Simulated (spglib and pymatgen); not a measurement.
```
CELL_PARAMETERS angstrom
      6.79654     0.00000     0.00000
      0.00000     4.10627     0.00000
      0.00000     0.00000     7.90625
ATOMIC_POSITIONS crystal
  Tm 0.96237 0.25000 0.32097
  Tm 0.03763 0.75000 0.67903
  Tm 0.53763 0.75000 0.82097
  Tm 0.46237 0.25000 0.17903
  Al 0.63407 0.75000 0.44045
  Al 0.36593 0.25000 0.55955
  Al 0.86593 0.25000 0.94045
  Al 0.13407 0.75000 0.05955
  Rh 0.76222 0.75000 0.12321
  Rh 0.23778 0.25000 0.87679
  Rh 0.73778 0.25000 0.62321
  Rh 0.26222 0.75000 0.37679
```

Task: Compute the reciprocal basis b1, b2, b3 (a_i·b_j = 2π δ_ij).

Result: rows in 1/Å:
```
0.9245  0.0000  0.0000
0.0000  1.5301  0.0000
0.0000  0.0000  0.7947
```

Zone volume 1.124 Å⁻³.

Task: How many irreducible k-points remain of a Γ-centred 4×6×4 mesh, with time reversal?

Result: 36 of 96.

Coordinates from mp-568685 of the Materials Project (computed, not measured). By spglib and pymatgen, symprec 0.01 Å.
